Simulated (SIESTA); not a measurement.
SIESTA 5.4.2, DFT, PBE, numerical atomic orbitals DZP, PseudoDojo PBE standard norm-conserving (rewritten from UPF to PSML): KRb2CuF6, supercell, atoms displaced (from the phase in space group 225, mp-1206427) (F6KCuRb2), 10 atoms, spin-polarised from a ferromagnetic start (1 μB on Cu). Basis and mesh were picked for this test and aren't claimed converged.

```
Quantity                                                            Value
----------------------------------------  -------------------------------
cell                                      6.30, 6.30, 6.30 Å; 60, 60, 60°
distance to the nearest atom                               1.86 to 3.10 Å
task                                                                  scf
k mesh                                                              4×4×4
PAO.BasisSize                                                         DZP
PAO.EnergyShift                                                   0.01 Ry
ElectronicTemperature                                               300 K
MaxSCFIterations                                                      200
SCF.Mixer.Method                                                    Pulay
SCF.Mixer.Weight                                                     0.25
SCF.Mixer.History                                                       6
SCF.DM.Tolerance                                                   0.0001
Spin                                                            polarized
Diag.ParallelOverK                                                   true
SolutionMethod                                           diagon (default)
Diag.Algorithm                               Divide-and-Conquer (default)
SCF.Mix                                             Hamiltonian (default)
SCF.H.Tolerance                                        0.001 eV (default)
SCF.Mixer.Variant                                        stable (default)
k-points (for each spin) (reference run)                               44
basis orbitals (reference run)                                        124
electrons (reference run)                                              88
real-space mesh (reference run)                               100×100×100
```

```xyz
10
Lattice="0.0000 4.4546 4.4546 4.4546 0.0000 4.4546 4.4546 4.4546 0.0000" Properties=species:S:1:pos:R:3 pbc="T T T"
F      1.9624     4.4886     4.4825
F      6.9328     4.4604     4.4256
F      4.4143     1.9378     4.5058
F      4.4426     7.0139     4.4412
F      4.4732     4.4372     1.9673
F      4.4691     4.4525     6.9368
K      4.4386     4.4242     4.4197
Cu     4.4445     8.8782     4.4703
Rb     2.2625     2.2800     2.2374
Rb     6.7328     6.6713     6.7198
```
Starting moments (μB, in the order of the record's atoms F F F F F F K Cu Rb Rb): 0.0 0.0 0.0 0.0 0.0 0.0 0.0 1.0 0.0 0.0.

Yardstick: the run with MeshCutoff = 1000 Ry, which is not proven converged either. One run each, on a shared machine, so no times are given.

Measured:

| setting | mesh | SCF iterations | energy against the reference | difference in forces (largest component) | difference in pressure | difference in site moments |
|---|---|---|---|---|---|---|
| the reference | 100×100×100 | 19 | — | — | — | — |
| MeshCutoff = 600 Ry | 80×80×80 | 19 | −0.067 meV/atom | 11 meV/Å | 0.0044 GPa | under 0.001 μB |
| MeshCutoff = 400 Ry | 64×64×64 | 19 | −0.39 meV/atom | 16 meV/Å | 0.019 GPa | under 0.001 μB |
| MeshCutoff = 300 Ry | 54×54×54 | 19 | −1.4 meV/atom | 8.3 meV/Å | 0.032 GPa | under 0.001 μB |
| MeshCutoff = 200 Ry | 48×48×48 | 19 | −3.4 meV/atom | 24 meV/Å | 0.050 GPa | under 0.001 μB |
| MeshCutoff = 150 Ry | 40×40×40 | 18 | −12 meV/atom | 80 meV/Å | 0.20 GPa | under 0.001 μB |

Problem. Predict the row for MeshCutoff = 100 Ry.

Solution. mesh: 32×32×32; SCF iterations: 18; energy against the reference: −49 meV/atom; difference in forces (largest component): 42 meV/Å; difference in pressure: 1.1 GPa; difference in site moments: under 0.001 μB. Total energies are compared here; the mesh comes in steps, so neighbouring cutoffs can share one.
